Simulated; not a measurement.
Input:

Input for the program:
```yaml
crystal:
  periodic: [false, false, false]
  atoms:
    - {symbol: Al, position_ang: [-0.00000000, -0.00000000, -0.65793774]}
    - {symbol: F, position_ang: [0.00000000, 0.00000000, 0.95035451]}
basis:
  gaussian:
    orbitals: STO-3G
hamiltonian:
  xc: {name: PBE0}
total_charge: 1
magnetization: {spin_polarized: true, initial_magnetization: 1}
```

What final total energy does it print?

-337.49041 Eh (PBE0/STO-3G). The basis has 14 functions.
